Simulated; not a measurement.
A geometry optimisation was started from the structure below. Au2(CH3)2, start arrangement: one intended bridge.

```xyz
10

Au    -0.3673     0.0000    -2.7367
Au    -0.3673     0.0000    -0.0167
C     -1.4273     0.0000     1.8277
H     -2.5001     0.0000     1.6322
H     -1.1639    -0.8929     2.4002
H     -1.1639     0.8929     2.4002
C      1.4746     0.0000    -1.3767
H      1.8384     0.0000    -0.3492
H      1.8384    -0.8898    -1.8905
H      1.8384     0.8898    -1.8905
```
Charge 0, spin multiplicity 1.

Task: What does the optimisation end at, by PBE0-D3(BJ)/def2-TZVP with def2 ECPs, restricted?

Result: After 30 energy evaluations the energy has fallen by 19.1 kcal/mol and the atoms rearrange to a network that is three-dimensional, 9 bonds (2 Au with 2 neighbours, 2 C with 4 neighbours). Against the start: No longer counted as bonds: Au2–C7 (2.29 → 4.31 Å). The end point (C2h): saddle of order 2, 47i, 44i cm⁻¹. The lowest imaginary mode moves mainly H6, H5, H10, H9, H4. The symmetry of the start probably held the run here.
Displaced along the imaginary mode, the structure relaxes by a further 0.24 kcal/mol and now the bonds are those of the previous point: three-dimensional, 9 bonds (2 Au with 2 neighbours, 2 C with 4 neighbours) (now against before: another conformation, Au–Au–C–H torsions 59/60/61/179/180° against 0/120°). The end point (C2h): minimum.

Final geometry:
```xyz
10

Au     0.4899     0.4090    -1.1376
Au    -0.4903    -0.4085     1.1368
C     -2.1081    -0.0163     2.2814
H     -3.0020    -0.2417     1.7014
H     -2.0361    -0.6643     3.1571
H     -2.0789     1.0338     2.5692
C      2.1081     0.0161    -2.2814
H      3.0019     0.2338    -1.6982
H      2.0744    -1.0321    -2.5755
H      2.0410     0.6697    -3.1533
```

Spin–orbit coupling is left out, which matters for heavy atoms. Bonds are judged by distance (1.2 times the sum of covalent radii, 1.32 for bridging hydrogen, 1.5 where pieces are held stiffly; atoms across a flat four-ring of two O, N, S or halogen bridges, and doubly bridged s-block atoms, are not joined).
